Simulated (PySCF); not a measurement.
## Computed properties of (1-fluorocyclopropyl)methanol (C4H7FO), SMILES OCC1(F)CC1

C₄H₇FO, SMILES OCC1(F)CC1. Geometry optimised at TPSSh-D3(BJ)/def2-SVP. The values are those of a single conformer. All values are computed for the isolated molecule unless a solvent is named; none is compared with measurement here.

**Structure.** All 33 harmonic modes at TPSSh-D3(BJ)/def2-SVP (PySCF) are real, so it is a minimum. With heavy atoms numbered as in [OH:1][CH2:2][C:3]1([F:4])[CH2:5][CH2:6]1, the shortest bond between them is C3–F4 at 1.389 Å and the longest C5–C6 at 1.520 Å.

**Vibrations.** The strongest infrared lines (harmonic, unscaled, degenerate partners summed) lie at 1094 cm⁻¹ (106 km/mol, C 43 %, O 38 %, H 18 %), 414 cm⁻¹ (68 km/mol, H 41 %, C 29 %, F 23 %), 2982 cm⁻¹ (67 km/mol, H 94 %). The softest mode is at 100 cm⁻¹ and the zero-point energy is 66.7 kcal/mol.

**Electronic structure.** CAM-B3LYP/def2-TZVP (PySCF) places the frontier levels at -9.48 and 2.02 eV, a gap of 11.50 eV, and gives a dipole moment of 1.64 D and a mean polarisability of 50.5 bohr³. PBE/def2-TZVP (PySCF) at the same geometry gives -6.33 and 0.29 eV, so its gap is 4.88 eV narrower. An orbital gap is neither the optical nor the fundamental gap.

**Excitations.** TDDFT-CAM-B3LYP/def2-SVPD (PySCF) has S1 at 7.44 eV (167 nm, f = 0.006, weak); the most intense of the 10 singlets computed lies at 8.93 eV (f = 0.03). T1 (TDA) is at 7.10 eV. TDDFT-PBE/def2-SVPD (PySCF) puts S1 at 6.41 eV. No vertical singlet excitation falls in the visible range (under 3.1 eV).

**NMR.** GIAO shifts at PBE0/pcSseg-1 (PySCF) (non-relativistic, atoms alike by connectivity averaged): ¹³C from 13.4 to 84.2 ppm against TMS; ¹H from 1.1 to 4.0 ppm against TMS; ¹⁹F at -222.0 ppm against CFCl3.

**Solvation.** SMD-PBE0/def2-SVP (PySCF) gives -4.9 kcal/mol in water, -6.3 kcal/mol in dichloromethane, -4.6 kcal/mol in toluene (1 M in both phases, gas-phase geometry); of these solvents dichloromethane holds the molecule best.
